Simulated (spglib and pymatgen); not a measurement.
Film: HoAgPb, P6₃mc (No. 186), a = b = 4.7588 Å, c = 7.4797 Å, α = β = 90.00°, γ = 120.00°.

Substrate: ZnO, P6₃mc (No. 186), a = b = 3.2373 Å, c = 5.2221 Å, α = β = 90.00°, γ = 120.00°; face (110).

### Question
Find a small coincidence cell for low-index faces of HoAgPb on ZnO (110), and its misfit.

### Answer
One answer among several that fit: lattice matching after Zur and McGill, cells up to 250 Å², about 3 % in length and 1 % in angle, strain as put on the film; geometry alone, chemistry at the interface ignored.

```json
[
 {"film face": "(001)", "film meshes": "12", "substrate meshes": "8", "area (Å²)": "234.3", "side 1 (Å)": "12.37", "side 2 (Å)": "19.27", "angle (°)": "79.4", "strain 1 (%)": "-1.7", "strain 2 (%)": "+1.2"},
 {"film face": "(100)", "film meshes": "none", "substrate meshes": "–", "area (Å²)": "–", "side 1 (Å)": "–", "side 2 (Å)": "–", "angle (°)": "–", "strain 1 (%)": "–", "strain 2 (%)": "–"},
 {"film face": "(110)", "film meshes": "none", "substrate meshes": "–", "area (Å²)": "–", "side 1 (Å)": "–", "side 2 (Å)": "–", "angle (°)": "–", "strain 1 (%)": "–", "strain 2 (%)": "–"},
 {"film face": "(101)", "film meshes": "none", "substrate meshes": "–", "area (Å²)": "–", "side 1 (Å)": "–", "side 2 (Å)": "–", "angle (°)": "–", "strain 1 (%)": "–", "strain 2 (%)": "–"}
]
```

ZnO: Coordinates from mp-2133 of the Materials Project (computed, not measured).

Structure: Materials Project mp-31449, relaxed with DFT. (spglib and pymatgen; tolerance 0.01 Å.)
